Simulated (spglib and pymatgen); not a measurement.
Simulated powder pattern, Fe Kα, λ = 1.93735 Å (kinematic, ideal powder, no thermal factors, no anomalous dispersion; the 14 strongest lines at most, above 1 %, up to 2θ = 90°):

| 2θ (°) | I/Imax (%) |
|---|---|
| 38.88 | 80 |
| 40.82 | 100 |
| 50.05 | 19 |
| 50.72 | 18 |
| 55.87 | 20 |
| 57.64 | 47 |
| 64.02 | 9.1 |
| 64.91 | 7.7 |
| 73.02 | 14 |
| 74.32 | 14 |
| 76.30 | 21 |
| 78.77 | 15 |
| 85.72 | 8.3 |
| 88.45 | 13 |

Problem. Pick the candidate that matches the pattern.
A. Sr4Zn(IrO4)3, P-1 (No. 2), a = 5.6431 Å, b = 5.6740 Å, c = 7.9644 Å, α = 89.57°, β = 89.91°, γ = 89.95°
B. SrZnH6O5, P-1 (No. 2), a = 6.2538 Å, b = 6.3622 Å, c = 7.8267 Å, α = 74.55°, β = 66.58°, γ = 72.30°
C. Sr3ZnCoO6, R-3c, hexagonal axes (No. 167), a = b = 9.6225 Å, c = 10.9644 Å, α = β = 90.00°, γ = 120.00°
D. Sr4Co(IrO4)3, P-1 (No. 2), a = 5.6018 Å, b = 5.6627 Å, c = 7.9526 Å, α = 90.31°, β = 90.04°, γ = 90.14°

Solution. C, Sr3ZnCoO6, R-3c, hexagonal axes (No. 167), a = b = 9.6225 Å, c = 10.9644 Å, α = β = 90.00°, γ = 120.00°

Other candidates: SrZnH6O5, DFT-relaxed, Materials Project mp-707866; Sr4Co(IrO4)3, DFT-relaxed, Materials Project mp-1218568; Sr4Zn(IrO4)3, DFT-relaxed, Materials Project mp-1218538.

Coordinates from mp-1191185 of the Materials Project (computed, not measured). Worked out with spglib and pymatgen to 0.01 Å.
